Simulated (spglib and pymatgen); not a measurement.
# Ca2As2O7: a form to analyse

The cell below is in an arbitrary setting: basis, origin, orientation and order of atoms are not standard.

```cif
data_As2Ca2O7
_chemical_formula_sum 'As2 Ca2 O7'
_space_group_name_H-M_alt 'P 1'
_space_group_IT_number 1
_cell_length_a 7.19280
_cell_length_b 8.09521
_cell_length_c 4.92616
_cell_angle_alpha 45.972
_cell_angle_beta 125.982
_cell_angle_gamma 125.308
loop_
_space_group_symop_operation_xyz
  'x, y, z'
loop_
_atom_site_label
_atom_site_type_symbol
_atom_site_fract_x
_atom_site_fract_y
_atom_site_fract_z
_atom_site_occupancy
As1 As 0.03910 0.67700 0.76545 1
As2 As 0.58652 0.22442 0.58441 1
Ca1 Ca 0.11959 0.14393 0.78849 1
Ca2 Ca 0.50603 0.75749 0.56137 1
O1 O 0.43065 0.06855 0.88867 1
O2 O 0.72845 0.06719 0.69732 1
O3 O 0.42929 0.36635 0.09900 1
O4 O 0.81281 0.45071 0.67493 1
O5 O 0.89717 0.83423 0.65254 1
O6 O 0.19633 0.53507 0.25086 1
O7 O 0.19497 0.83287 0.46119 1
```

Problem. Find the space group, the conventional cell and the occupied Wyckoff positions.

Solution. Monoclinic, point group 2/m, Pearson symbol mS22; the primitive cell holds 11 atoms. Sites, in one of the equivalent choices of origin:

Space group C2/m (No. 12); a = 7.0683 Å, b = 9.3546 Å, c = 4.9261 Å, α = γ = 90.00°, β = 101.43°

| atom | site | symmetry | x | y | z |
|---|---|---|---|---|---|
| Ca | 4h | 2 | 0.5000 | 0.1932 | 0.5000 |
| As | 4i | m | 0.2737 | 0.5000 | 0.0905 |
| O | 8j | 1 | 0.2661 | 0.3504 | 0.2768 |
| O | 2a | 2/m | 0.0000 | 0.0000 | 0.0000 |
| O | 4i | m | 0.3822 | 0.0000 | 0.2137 |

The structure is the DFT-relaxed one (GGA, GGA+U or r2SCAN) of Materials Project entry mp-6929. Analysis: spglib and pymatgen, 0.01 Å.
